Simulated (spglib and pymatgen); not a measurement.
Simulated powder pattern, Cu Kα, λ = 1.54184 Å (kinematic, ideal powder, no thermal factors, no anomalous dispersion; the 14 strongest lines at most, above 1 %, up to 2θ = 90°):

| 2θ (°) | I/Imax (%) |
|---|---|
| 21.73 | 43 |
| 30.92 | 100 |
| 38.11 | 45 |
| 44.30 | 23 |
| 49.86 | 47 |
| 55.00 | 21 |
| 64.44 | 8.6 |
| 68.87 | 29 |
| 73.18 | 21 |
| 77.39 | 12 |
| 81.53 | 1.5 |
| 85.63 | 7.0 |
| 89.71 | 16 |

Which structure gives this pattern?
(A) YB6, Pm-3m (No. 221), a = b = c = 4.0898 Å, α = β = γ = 90.00°
(B) BN, Fmm2 (No. 42), a = 2.5033 Å, b = 6.9906 Å, c = 4.3322 Å, α = β = γ = 90.00°
(C) YB12, Fm-3m (No. 225), a = b = c = 7.4915 Å, α = β = γ = 90.00°
(D) Y5Ge3, P6₃/mcm (No. 193), a = b = 8.4932 Å, c = 6.4454 Å, α = β = 90.00°, γ = 120.00°

A, YB6, Pm-3m (No. 221), a = b = c = 4.0898 Å, α = β = γ = 90.00°

Other candidates: Y5Ge3, DFT-relaxed, Materials Project mp-17751; BN, DFT-relaxed, Materials Project mp-685145; YB12, DFT-relaxed, Materials Project mp-7817.

Structure: Materials Project mp-2203, relaxed with DFT. By spglib and pymatgen, symprec 0.01 Å.
